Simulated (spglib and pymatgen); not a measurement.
Film: Sr(InAu)3, Pmmn, origin choice 1 (No. 59), a = 4.5918 Å, b = 7.8237 Å, c = 9.1647 Å, α = β = γ = 90.00°.

Substrate: SrTiO3, Pm-3m (No. 221), a = b = c = 3.9127 Å, α = β = γ = 90.00°; face (001).

Find a small coincidence cell for low-index faces of Sr(InAu)3 on SrTiO3 (001), and its misfit.

One answer among several that fit: lattice matching after Zur and McGill, cells up to 250 Å², about 3 % in length and 1 % in angle, strain as put on the film; geometry alone, chemistry at the interface ignored.

```csv
film face,film meshes,substrate meshes,area (Å²),side 1 (Å),side 2 (Å),angle (°),strain 1 (%),strain 2 (%)
(100),3,14,214.3,7.83,27.39,90.0,+0.0,-0.4
(010),none,–,–,–,–,–,–,–
(001),5,12,183.7,7.83,23.48,90.0,+0.0,+2.3
(110),none,–,–,–,–,–,–,–
```

SrTiO3: The structure is the DFT-relaxed one (GGA, GGA+U or r2SCAN) of Materials Project entry mp-5229.

Coordinates from mp-581716 of the Materials Project (computed, not measured). (spglib and pymatgen; tolerance 0.01 Å.)
